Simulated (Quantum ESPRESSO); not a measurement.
Field gradients of Cs₂KAsF₆ from a PBE PAW density (pw.x of a modified build of Quantum ESPRESSO, JTH datasets) with the all-electron reconstruction of Petrilli and co-workers, 22.5 Ha, k-mesh 4×4×4 through Γ:

```
CELL_PARAMETERS angstrom
      0.00000     4.70557     4.70557
      4.70557     0.00000     4.70557
      4.70557     4.70557     0.00000
ATOMIC_POSITIONS crystal
  K  0.50000 0.50000 0.50000
  Cs 0.75000 0.75000 0.75000
  Cs 0.25000 0.25000 0.25000
  As 0.00000 0.00000 0.00000
  F  0.77850 0.22150 0.22150
  F  0.22150 0.77850 0.77850
  F  0.22150 0.77850 0.22150
  F  0.77850 0.22150 0.77850
  F  0.22150 0.22150 0.77850
  F  0.77850 0.77850 0.22150
```
Geometry: a computed entry of the Materials Project; it was not checked against measured cells. It is Cs2KAsF6 in Fm-3m; whether this form has been observed was not checked. Stability against distortions was not tested.

Vzz is the sum of three terms, each taken along its main axis: the smooth valence density, the ions (nucleus and frozen core) with the augmentation charges of all other spheres, and the all-electron minus smooth density in the atom's own sphere. The split hangs on the datasets.  Cores are frozen. Against all-electron runs on small test molecules, this scheme's |Vzz| missed by −6 to +4 % (−29 % in KF) on F.

```tsv
site	smooth valence density	ions and other spheres	own sphere	Vzz (a.u.)
F (atoms 5, 6, 7, 8, 9, 10)	-0.154	0.294	___	___
```

**Question.** Complete the blanks.

**Answer.** 
- F (atoms 5, 6, 7, 8, 9, 10), own sphere: 0.620
- F (atoms 5, 6, 7, 8, 9, 10), Vzz (a.u.): 0.760
